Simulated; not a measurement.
# How fast states decay through KNaCl2

Aim: the decay constants that govern tunnelling through KNaCl2.

Calculated with an electronic-structure code; PBE DFT, plane waves, PAW files, in the first sound run; inputs show where later runs differ.

### 1. The starting structure

The structure is trigonal, space group R-3m (No. 166). Conventional cell: a = 4.173 Å, b = 4.173 Å, c = 20.848 Å, α = 90.00°, β = 90.00°, γ = 120.00°. K has 6 Cl at 3.09 Å nearest. Nearest to Na lie 6 Cl at 2.86 Å. Nearest to Cl lie 3 Na at 2.86 Å and 3 K at 3.09 Å. Farther neighbours and most contacts between anions are not listed.

Structure file:

```cif
data_structure
_symmetry_space_group_name_H-M 'P 1'
_symmetry_Int_Tables_number 1
_cell_length_a 7.3552
_cell_length_b 7.3552
_cell_length_c 7.3552
_cell_angle_alpha 32.957
_cell_angle_beta 32.957
_cell_angle_gamma 32.957
_cell_volume 104.79
loop_
_atom_site_label
_atom_site_type_symbol
_atom_site_fract_x
_atom_site_fract_y
_atom_site_fract_z
_atom_site_occupancy
K1 K 0.50000 0.50000 0.50000 1
Na2 Na 0.00000 0.00000 0.00000 1
Cl3 Cl 0.74047 0.74047 0.74047 1
Cl4 Cl 0.25953 0.25953 0.25953 1
```

### 2. Band edges

The energy window and the wavevectors of the next steps follow from the band edges, so these are searched first, off the mesh as well.

The input, input.yaml:

```yaml
crystal:
  lattice:
    - [2.0863204489, 1.2045376728, 6.9494889109]
    - [-2.0863204489, 1.2045376728, 6.9494889109]
    - [0.0, -2.4090753456, 6.9494889109]
  atoms:
    - { symbol: K, position: [0.5, 0.5, 0.5] }
    - { symbol: Na, position: [0.0, 0.0, 0.0] }
    - { symbol: Cl, position: [0.7404658, 0.7404658, 0.7404658] }
    - { symbol: Cl, position: [0.2595342, 0.2595342, 0.2595342] }
kpoints:
  mp_grid: { grid: [6, 6, 6] }
  band_path: { path: [VBM, CBM], npoints: 30 }
scf:
  occupations: { method: fixed }
hamiltonian:
  xc: pbe
output:
  eigenvalues: true
```

Run with:

```console
> dft run input.yaml --threads 2 --pin off --max-ram 4096MiB --backend cpu --events-out ev --progress --plain --runs-dir out
```

Numbers of over 12 decimals in the logs are rounded to 6 here.

The log of the run:

```text
basis.fft_grid_basis auto: the FFT boxes are laid along the combinations [[1, 0, -1], [0, 1, -1], [0, 0, 1]] of the cell's own vectors, 4.173, 4.173 and 7.355 Å long. The dense box has 30×30×50 points. Along the cell's own vectors, as sized, it would have 50×50×50, 2.78 times as many. Of the 12 symmetry operations that the crystal satisfies within crystal.symmetry.tolerance (time reversal apart; of a slab, those that [...]
Engine: dft, x86_64-unknown-linux-gnu
Pseudopotentials: kind: paw
Pseudopotential: K, paw, valence charge 9, recommended cutoff 420 eV (normal), K.paw
Pseudopotential: Na, paw, valence charge 9, recommended cutoff 420 eV (normal), Na.paw
Pseudopotential: Cl, paw, valence charge 7, recommended cutoff 420 eV (normal), Cl.paw
Functional definition: PBE
  parameter kappa = 0.804
  parameter beta = 0.066725
  exchange = pbe_x(kappa = kappa, mu = beta*pi^2/3)
  correlation = pbe_c(beta = beta)
Crystal: 4 atoms, lattice volume = 104.787 Å³
Basis set: ecut = 420 eV, 2021 PW (Γ), FFT grids on a1−a3, a2−a3, a3
Bands: 20, of which v1, the nominal top of the filled ones, is band 16 counted from 1 (15 counted from 0)
Symmetry: 12 space group operations
Space group: R-3m (ITA 166), of the structure as read, at distance tolerance 4.7e-5 Å
k-points: 32 of 216
Non-local potential: K, projectors of the file, l = 0: 3, l = 1: 2, l = 2: 2
Non-local potential: Na, projectors of the file, l = 0: 3, l = 1: 2, l = 2: 1
Non-local potential: Cl, projectors of the file, l = 0: 2, l = 1: 2, l = 2: 2
PAW form: soft (Blöchl's): semilocal exchange-correlation on the pseudo side does not see the compensation charge
PAW one-centre angular grid: K, 110 points (default); XC on 64 Gauss nodes
PAW one-centre angular grid: Na, 110 points (default); XC on 64 Gauss nodes
PAW one-centre angular grid: Cl, 110 points (default); XC on 64 Gauss nodes
Initial density: superposition of atomic densities (neutral atoms: chi_scale 0, normalization atom), corrected by the library's trained network
Initial wavefunctions: pseudopotential atomic-orbital guess
Functional: x = pbe(κ = 0.804, μ = 0.219515), c = pbe(β = 0.066725)
SCF iter   1: F=—  HF=-5190.691365 eV  |F-HF|=—  |Δ(HF+E_count)|=         —  Δρ=4.56e-4  dr2=8.45e-4  ethr=1.77e-3  ⟨swp⟩=4.9  Hψ=2735  notcnv=0  defer=60
preconditioner: auto → Resta (q_TF=auto, 2.239 Å⁻¹)  ε∞=2.6  [insulator: Δε(μ)=5.122 eV  Ē_g=13.493 eV  n_scr=22 (ndim 8)  ℏωp=17.0 eV  f_vac=0.059  ε∞_Penn≈2.6]
SCF iter   2: F=—  HF=-5190.690442 eV  |F-HF|=—  |Δ(HF+E_count)|=   9.23e-4  Δρ=2.14e-4  dr2=7.35e-5  ethr=2.64e-6  ⟨swp⟩=2.4  Hψ=1437  notcnv=0  defer=64
SCF iter   3: F=—  HF=-5190.690448 eV  |F-HF|=—  |Δ(HF+E_count)|=   5.94e-6  Δρ=1.03e-4  dr2=1.90e-5  ethr=2.30e-7  ⟨swp⟩=3.0  Hψ=1170  notcnv=0  defer=62
SCF iter   4: F=—  HF=-5190.690458 eV  |F-HF|=—  |Δ(HF+E_count)|=   1.01e-5  Δρ=2.43e-5  dr2=9.56e-7  ethr=5.94e-8  ⟨swp⟩=2.1  Hψ=861  notcnv=0  defer=64
iter 5 did not close the SCF: its close was put off for the readings that it lacked (scf_convergence_deferred on its scf_iter line)
SCF iter   5: F=-5190.690459 eV  HF=-5190.690459 eV  |F-HF|=6.20e-8  |Δ(HF+E_count)|=   1.16e-6  Δρ=5.58e-6  dr2=2.53e-8  ethr=2.99e-9  ⟨swp⟩=2.2  Hψ=933  notcnv=0  defer=64
SCF iter   6: F=-5190.690459 eV  HF=-5190.690459 eV  |F-HF|=2.59e-9  |Δ(HF+E_count)|=   6.89e-8  Δρ=1.73e-6  dr2=2.67e-9  ethr=7.92e-11  ⟨swp⟩=5.7  Hψ=3285  notcnv=0
SCF 1 converged in 6 iterations: F = -5190.690459 eV  dr2 = 2.67e-9
  greatest PAW one-centre occupation: 0.999 electrons in one spin orbital (limit 2), on the Na atom at site 1 (counted from 0), in its partial waves of l = 0
NSCF: frozen V_eff on 32 k-points
NSCF: frozen V_eff on 32 k-points
[...]
SCF converged after 6 iterations
Free energy (F): -5190.690459 eV
Harris-Foulkes:  -5190.690459 eV  (|F-HF|=2.59e-9)
Internal energy: -5190.690459 eV  (E = F + TS)
E sigma→0 (E₀):  -5190.690459 eV
Fermi energy:    1.160841 eV
--- Per-component energies (eV) ---
  E_band       = -361.130903
  E_kinetic    = 699.749831
  E_local      = -2383.028830  (includes V_loc(G=0)·N_el)
  E_nonlocal   = 184.646118
  E_hartree    = 830.911081
  E_xc         = -390.470766
  E_vxc        = -461.694411  (∫ρ·V_xc dr)
  E_paw        = -2363.765833  (= ΣΔE_a)
  E_vpaw       = -62.626468  (= ΣTr[D̂ρ^β])
  E_aug_tail   = 0.000136  (compensation charges beyond the density's cutoff)
  E_ewald      = -1768.732196
  E_smearing   = -0.000000  (= −TS)
  E_closure    = -0.000000  (closes the sum)
  Σ components = -5190.690459   (vs F -5190.690459, Δ=0.00e0)
--- Band table (eV; the first three rows and the last of 32) ---
  k-point 0: bands = [... 12 lower, 0.8527, 1.1548, 1.1548, 1.1608, 6.2831, 8.5631, 9.2221, 10.1549]
  k-point 1: bands = [... 12 lower, 0.7758, 0.8018, 1.0795, 1.0962, 6.9570, 8.8184, 9.4184, 10.0658]
  k-point 2: bands = [... 12 lower, 0.3863, 0.6917, 0.9127, 0.9976, 8.2672, 8.5188, 10.0681, 10.1550]
  k-point 31: bands = [... 12 lower, 0.9836, 0.9836, 1.0156, 1.0156, 7.6263, 7.6533, 8.7554, 10.3642]
```

It took 8.7 s on 2 threads of AMD EPYC 7R43, shared host; peak memory 0.41 GiB.

Numbers from this step:

| Property | Result |
| --- | --- |
| free energy | -5190.6905 eV |
| Fermi energy | 1.161 eV |
| gap on the k-mesh | 5.122 eV |
| gap on path | 5.122 eV, by band count; negative where bands overlap |
| direct gap on path | 5.122 eV |
| edge places on path | 0, 0 1/A along the path |

Levels at VBM (eV): -1.48, -0.31, -0.31, -0.01, -0.01, 0.00, 5.12, 7.40.

The searched edges give 5.12 eV, as on the mesh.

### 3. Complex bands, plane (001), k-mesh 6×6×6

This step: PBE DFT, plane waves, PAW files; complex bands by layer matching along the plane's normal.

The same crystal is laid in a cell whose first two vectors span the (001) plane (indices of the standard conventional cell, whose axes can be ordered otherwise than in the bulk input). At fixed energy and wavevector in the plane the solver finds all kz, real and complex. A few wavevectors are listed, (0, 0) and (0.5, 0) in units of the plane's reciprocal vectors; the slowest state needn't be among them.

The input, input.yaml:

```yaml
crystal:
  lattice:
    - [4.1726408978, 0.0, 0.0]
    - [2.0863204489, 3.6136130184, 0.0]
    - [2.0863204489, 1.2045376728, 6.9494889109]
  atoms:
    - { symbol: K, position: [0.5, 0.5, 0.5] }
    - { symbol: Na, position: [0.0, 0.0, 0.0] }
    - { symbol: Cl, position: [0.2595342, 0.2595342, 0.2213974] }
    - { symbol: Cl, position: [0.7404658, 0.7404658, 0.7786026] }
kpoints:
  mp_grid: { grid: [6, 6, 6] }
scf:
  occupations: { method: fixed }
hamiltonian:
  xc: pbe
output:
  eigenvalues: true
  transmission:
    leads: [[0, 0]]
    kpoints: [[0.0, 0.0], [0.5, 0.0]]
    e_range: [-1.0, 6.12]
    de: 0.18
```

The log of the run:

```text
[...]
Crystal: 4 atoms, lattice volume = 104.787 Å³
Basis set: ecut = 420 eV, 2021 PW (Γ)
Bands: 20, of which v1, the nominal top of the filled ones, is band 16 counted from 1 (15 counted from 0)
Symmetry: 12 space group operations
[...]
k-points: 32 of 216
[...]
SCF iter   1: F=—  HF=-5190.691531 eV  |F-HF|=—  |Δ(HF+E_count)|=         —  Δρ=4.63e-4  dr2=8.88e-4  ethr=1.77e-3  ⟨swp⟩=4.8  Hψ=2726  notcnv=0  defer=59
[...]
SCF iter   6: F=-5190.690459 eV  HF=-5190.690459 eV  |F-HF|=3.75e-9  |Δ(HF+E_count)|=   6.25e-8  Δρ=1.66e-6  dr2=2.82e-9  ethr=9.03e-11  ⟨swp⟩=5.8  Hψ=3333  notcnv=0
SCF 1 converged in 6 iterations: F = -5190.690459 eV  dr2 = 2.82e-9
[...]
transmission: 12 of 24 steps passed
transmission: 24 of 24 steps passed
SCF converged after 6 iterations
Free energy (F): -5190.690459 eV
[...]
Internal energy: -5190.690459 eV  (E = F + TS)
E sigma→0 (E₀):  -5190.690459 eV
Fermi energy:    1.160842 eV
[...]
--- Band table (eV; the first three rows and the last of 32) ---
  k-point 0: bands = [... 12 lower, 0.8527, 1.1548, 1.1548, 1.1608, 6.2830, 8.5631, 9.2221, 10.1549]
  k-point 1: bands = [... 12 lower, 0.8717, 1.0407, 1.1337, 1.1337, 6.4804, 8.4777, 9.1089, 10.2081]
  k-point 2: bands = [... 12 lower, 0.9239, 0.9239, 1.0773, 1.0773, 6.9926, 8.1905, 8.8667, 10.3154]
  k-point 31: bands = [... 12 lower, 0.2340, 0.4472, 0.7783, 0.8593, 9.1207, 9.1908, 10.0736, 10.2176]
--- Transmission ---
  basis      : 127 plane waves across, 12 finite elements along
  points     : 2, as listed
  energies   : 40 from -1.000000 to 6.020000 eV about the Fermi level, 0.180000 eV apart; the leads are filled to 2.561104 eV, and channels, transmission and decay are at 2.600000 eV
  crystal 0  : Cl2Na1K1, at the sites [0, 0], period 6.9495 Å: whole cells are its period
    offset         : up to 0.0000 Å between an atom of the period and one for which it stands
    channels       : 0.000000e0 a spin
    conductance    : none, the energies end too early or step too widely for 300 K: set another output.transmission.e_range or a lower de, or, where they end at an eighth of basis.ecutwfc, a higher one
    slowest decay  : 0.3968 /Å at (0.0000, 0.0000)
```

Run time: 26 s. Hardware: 2 threads; peak memory 0.46 GiB; 24 s of CPU time.

This step gave:

```yaml
level_to_which_the_leads_are_filled: 2.561 eV from the Fermi level
decay_constant_at_the_filling_level_zone_centre: 0.3968 Å⁻¹
decay_constant_at_the_filling_level_slowest_listed_point: 0.3968 Å⁻¹
```

K parallel (0, 0); values up to 1.5 1/Å, a degenerate pair printed once or twice; energies at which all values exceed this have no row. The Im kz of the slowest decaying states by energy, zero at the highest filled level on the SCF mesh:

| energy (eV) | decay 1 (Å⁻¹) | decay 2 (Å⁻¹) | decay 3 (Å⁻¹) | decay 4 (Å⁻¹) |
| --- | --- | --- | --- | --- |
| -1.00 | 0.0531 | 0.735 | 1.15 | 1.48 |
| -0.46 | 0.395 | 1.12 | 1.44 | - |
| 0.08 | 0.117 | 0.286 | 1.09 | 1.41 |
| 0.44 | 0.254 | 0.560 | 1.07 | 1.39 |
| 0.98 | 0.341 | 0.716 | 1.04 | 1.35 |
| 1.52 | 0.382 | 0.794 | 1.00 | 1.31 |
| 2.06 | 0.398 | 0.837 | 0.969 | 1.28 |
| 2.60 | 0.397 | 0.858 | 0.933 | 1.24 |
| 2.96 | 0.387 | 0.864 | 0.907 | 1.21 |
| 3.50 | 0.358 | 0.864 | 0.866 | 1.17 |
| 4.04 | 0.311 | 0.822 | 0.853 | 1.12 |
| 4.58 | 0.232 | 0.773 | 0.833 | 1.07 |
| 4.94 | 0.139 | 0.736 | 0.816 | 1.03 |
| 5.48 | 0.675 | 0.783 | 0.975 | 0.993 |
| 6.02 | 0.600 | 0.742 | 0.914 | 0.939 |

K parallel (0.5, 0); values up to 1.5 1/Å, a degenerate pair printed once or twice; energies at which all values exceed this have no row. The Im kz of the slowest decaying states by energy, zero at the highest filled level on the SCF mesh:

| energy (eV) | decay 1 (Å⁻¹) | decay 2 (Å⁻¹) | decay 3 (Å⁻¹) | decay 4 (Å⁻¹) |
| --- | --- | --- | --- | --- |
| -1.00 | 0.205 | 0.603 | 0.644 | 1.02 |
| -0.64 | 0.360 | 0.682 | 0.918 | - |
| -0.28 | 0.281 | 1.01 | - | - |
| 0.08 | 0.367 | 0.499 | 0.594 | 1.03 |
| 0.44 | 0.444 | 0.658 | 0.664 | 1.02 |
| 0.80 | 0.494 | 0.689 | 0.758 | 1.01 |
| 1.16 | 0.528 | 0.707 | 0.822 | 0.999 |
| 1.52 | 0.552 | 0.716 | 0.869 | 0.980 |
| 1.88 | 0.568 | 0.720 | 0.904 | 0.958 |
| 2.24 | 0.578 | 0.720 | 0.932 | 0.934 |
| 2.60 | 0.582 | 0.716 | 0.907 | 0.953 |
| 2.78 | 0.582 | 0.713 | 0.893 | 0.962 |
| 3.14 | 0.579 | 0.706 | 0.863 | 0.977 |
| 3.50 | 0.572 | 0.696 | 0.830 | 0.989 |
| 3.86 | 0.560 | 0.684 | 0.795 | 0.997 |
| 4.22 | 0.544 | 0.670 | 0.757 | 1.00 |
| 4.58 | 0.524 | 0.656 | 0.714 | 1.01 |
| 4.94 | 0.498 | 0.646 | 0.660 | 1.01 |
| 5.30 | 0.466 | 0.617 | 1.00 | 1.27 |
| 5.66 | 0.426 | 0.577 | 0.996 | 1.24 |
| 6.02 | 0.374 | 0.531 | 0.987 | 1.20 |

At the listed wavevectors the last open channel is at -0.10 eV and the next at +5.30 eV on the grid. At +2.60 eV, the grid energy nearest the filling level (the middle of the gap on the SCF mesh), the slowest state at the listed wavevectors decays with κ = 0.397 Å⁻¹, its amplitude falling by e over 2.5 Å. Through 1 nm of this crystal that state's transmission falls by exp(−2 × 0.397 Å⁻¹ × 10 Å) = 3.6e-4.

### 4. Decay over the two-dimensional zone, plane (001), k-mesh 6×6×6

The listed points could miss the slowest state, so one energy near mid-gap is solved on a mesh of 14×14.

Changes to input.yaml since step 3:

```diff
@@ -18,6 +18,2 @@
   eigenvalues: true
-  transmission:
-    leads: [[0, 0]]
-    kpoints: [[0.0, 0.0], [0.5, 0.0]]
-    e_range: [-1.0, 6.12]
-    de: 0.18
+  transmission: { leads: [[0, 0]], kmesh: [14, 14], e_range: [2.56, 2.57], de: 0.05 }
```

The log of the run:

```text
[...]
Crystal: 4 atoms, lattice volume = 104.787 Å³
Basis set: ecut = 420 eV, 2021 PW (Γ)
Bands: 20, of which v1, the nominal top of the filled ones, is band 16 counted from 1 (15 counted from 0)
Symmetry: 12 space group operations
[...]
k-points: 32 of 216
[...]
SCF iter   1: F=—  HF=-5190.691531 eV  |F-HF|=—  |Δ(HF+E_count)|=         —  Δρ=4.63e-4  dr2=8.88e-4  ethr=1.77e-3  ⟨swp⟩=4.8  Hψ=2726  notcnv=0  defer=59
[...]
SCF iter   6: F=-5190.690459 eV  HF=-5190.690459 eV  |F-HF|=3.75e-9  |Δ(HF+E_count)|=   6.25e-8  Δρ=1.66e-6  dr2=2.82e-9  ethr=9.03e-11  ⟨swp⟩=5.8  Hψ=3333  notcnv=0
SCF 1 converged in 6 iterations: F = -5190.690459 eV  dr2 = 2.82e-9
[...]
transmission: 36 of 216 steps passed
transmission: 72 of 216 steps passed
[...]
transmission: 216 of 216 steps passed
SCF converged after 6 iterations
Free energy (F): -5190.690459 eV
[...]
Internal energy: -5190.690459 eV  (E = F + TS)
E sigma→0 (E₀):  -5190.690459 eV
Fermi energy:    1.160842 eV
[...]
--- Band table (eV; the first three rows and the last of 32) ---
  k-point 0: bands = [... 12 lower, 0.8527, 1.1548, 1.1548, 1.1608, 6.2830, 8.5631, 9.2221, 10.1549]
  k-point 1: bands = [... 12 lower, 0.8717, 1.0407, 1.1337, 1.1337, 6.4804, 8.4777, 9.1089, 10.2081]
  k-point 2: bands = [... 12 lower, 0.9239, 0.9239, 1.0773, 1.0773, 6.9926, 8.1905, 8.8667, 10.3154]
  k-point 31: bands = [... 12 lower, 0.2340, 0.4472, 0.7783, 0.8593, 9.1207, 9.1908, 10.0736, 10.2176]
--- Transmission ---
  basis      : 127 plane waves across, 9 finite elements along
  points     : 24, standing for a mesh of 14 x 14
  energies   : 1 from 2.560000 to 2.560000 eV about the Fermi level; the leads are filled to 2.561104 eV, and channels, transmission and decay are at 2.560000 eV
  crystal 0  : Cl2Na1K1, at the sites [0, 0], period 6.9495 Å: whole cells are its period
[...]
channels       : 0.000000e0 a spin
    conductance    : none, crystal 0 has no channel at the energies, or these end too early or step too widely for 300 K: set another output.transmission.e_range or a lower de, or, where they end at an eighth of basis.ecutwfc, a higher one
    slowest decay  : 0.3975 /Å at (0.0000, 0.0000)
```

Run time: 22 s. Hardware: 2 threads; peak memory 0.51 GiB; 30 s of CPU time.

Numbers from this step:

- least decay constant on the mesh: 0.3975 Å⁻¹

Slowest decay constant (1/Å; 0 where a channel is open) over k1 and k2. At 2.5600 eV from the Fermi level.

Values, 14 rows by 14 columns:
```
0.590 0.608 0.648 0.726 0.648 0.608 0.590 0.594 0.616 0.647 0.673 0.647 0.616 0.594
0.614 0.648 0.713 0.713 0.648 0.614 0.616 0.625 0.638 0.650 0.650 0.638 0.625 0.616
0.646 0.726 0.713 0.726 0.646 0.647 0.638 0.637 0.634 0.642 0.634 0.637 0.638 0.647
0.646 0.648 0.648 0.646 0.673 0.650 0.634 0.612 0.617 0.617 0.612 0.634 0.650 0.673
0.614 0.608 0.614 0.647 0.650 0.642 0.617 0.515 0.481 0.515 0.617 0.642 0.650 0.647
0.590 0.590 0.616 0.638 0.634 0.617 0.481 0.423 0.423 0.481 0.617 0.634 0.638 0.616
0.582 0.594 0.625 0.637 0.612 0.515 0.423 0.398 0.423 0.515 0.612 0.637 0.625 0.594
0.590 0.616 0.638 0.634 0.617 0.481 0.423 0.423 0.481 0.617 0.634 0.638 0.616 0.590
0.614 0.647 0.650 0.642 0.617 0.515 0.481 0.515 0.617 0.642 0.650 0.647 0.614 0.608
0.646 0.673 0.650 0.634 0.612 0.617 0.617 0.612 0.634 0.650 0.673 0.646 0.648 0.648
0.646 0.647 0.638 0.637 0.634 0.642 0.634 0.637 0.638 0.647 0.646 0.726 0.713 0.726
0.614 0.616 0.625 0.638 0.650 0.650 0.638 0.625 0.616 0.614 0.648 0.713 0.713 0.648
0.590 0.594 0.616 0.647 0.673 0.647 0.616 0.594 0.590 0.608 0.648 0.726 0.648 0.608
0.582 0.590 0.614 0.646 0.646 0.614 0.590 0.582 0.590 0.614 0.646 0.646 0.614 0.590
```
Columns: k1 (b1) from -0.5 to 0.429; rows upwards: k2 (b2) from -0.5 to 0.429.

The least value on the mesh is 0.398 Å⁻¹ at +2.56 eV. At that energy the listed points give about 0.397 Å⁻¹ by interpolation, so the mesh holds no clearly slower state.

(Continued in part 2 of 2.)

[Logs are printed without paths, hosts, clocks, repeated set-up lines and the standing remarks that a program may print on its own settings, such as how far it seeks lower states.]

[Hosts, paths, dates, database ids (printed as entryN), source tags and the programs' standing remarks are cut or masked in the printed files.]
